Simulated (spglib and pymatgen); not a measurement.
Space group P-1 (No. 2); a = 7.7206 Å, b = 9.6465 Å, c = 9.6769 Å, α = 107.22°, β = 96.76°, γ = 104.99°

| atom | site | symmetry | x | y | z |
|---|---|---|---|---|---|
| Y | 2i | 1 | 0.1129 | 0.0409 | 0.7632 |
| Y | 2i | 1 | 0.9678 | 0.2809 | 0.0820 |
| Y | 2i | 1 | 0.3555 | 0.1266 | 0.1697 |
| Ru | 1a | -1 | 0.0000 | 0.0000 | 0.0000 |
| I | 2i | 1 | 0.3530 | 0.4535 | 0.2731 |
| I | 2i | 1 | 0.2603 | 0.0871 | 0.4628 |
| I | 2i | 1 | 0.0857 | 0.3713 | 0.8169 |
| I | 2i | 1 | 0.4551 | 0.8138 | 0.0934 |
| I | 2i | 1 | 0.7845 | 0.2608 | 0.3498 |

Problem. List all atoms of the conventional cell.

Solution. 17 atoms, in fractional coordinates:

| atom | x | y | z |
|---|---|---|---|
| Y | 0.1129 | 0.0409 | 0.7632 |
| Y | 0.8871 | 0.9591 | 0.2368 |
| Y | 0.0322 | 0.7191 | 0.9180 |
| Y | 0.9678 | 0.2809 | 0.0820 |
| Y | 0.3555 | 0.1266 | 0.1697 |
| Y | 0.6445 | 0.8734 | 0.8303 |
| Ru | 0.0000 | 0.0000 | 0.0000 |
| I | 0.3530 | 0.4535 | 0.2731 |
| I | 0.6470 | 0.5465 | 0.7269 |
| I | 0.2603 | 0.0871 | 0.4628 |
| I | 0.7397 | 0.9129 | 0.5372 |
| I | 0.0857 | 0.3713 | 0.8169 |
| I | 0.9143 | 0.6287 | 0.1831 |
| I | 0.4551 | 0.8138 | 0.0934 |
| I | 0.5449 | 0.1862 | 0.9066 |
| I | 0.2155 | 0.7392 | 0.6502 |
| I | 0.7845 | 0.2608 | 0.3498 |

The structure is the DFT-relaxed one (GGA, GGA+U or r2SCAN) of Materials Project entry mp-28862. By spglib and pymatgen, symprec 0.01 Å.
